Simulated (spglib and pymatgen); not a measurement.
Film: Tb3Ga8Rh3, Immm (No. 71), a = 4.2366 Å, b = 9.8946 Å, c = 12.3468 Å, α = β = γ = 90.00°.

Substrate: Cu, Fm-3m (No. 225), a = b = c = 3.5774 Å, α = β = γ = 90.00°; face (111).

How well do low-index faces of Tb3Ga8Rh3 match Cu (111)? Give a small common cell within about 3 % in length and 1 % in angle.

One answer among several that fit: lattice matching after Zur and McGill, cells up to 250 Å², about 3 % in length and 1 % in angle, strain as put on the film; geometry alone, chemistry at the interface ignored.

```
film face  film meshes  substrate meshes  area (Å²)  side 1 (Å)  side 2 (Å)  angle (°)  strain 1 (%)  strain 2 (%)
---------  -----------  ----------------  ---------  ----------  ----------  ---------  ------------  ------------
(100)             none                 –          –           –           –          –             –             –
(010)                4                38      210.6       13.39       16.59       71.5          +2.5          -2.1
(001)                4                32      177.3       11.03       16.59       75.8          +2.4          +3.0
(110)             none                 –          –           –           –          –             –             –
```

Cu: The structure is the DFT-relaxed one (GGA, GGA+U or r2SCAN) of Materials Project entry mp-30.

Structure: Materials Project mp-1104593, relaxed with DFT. Analysis: spglib and pymatgen, 0.01 Å.
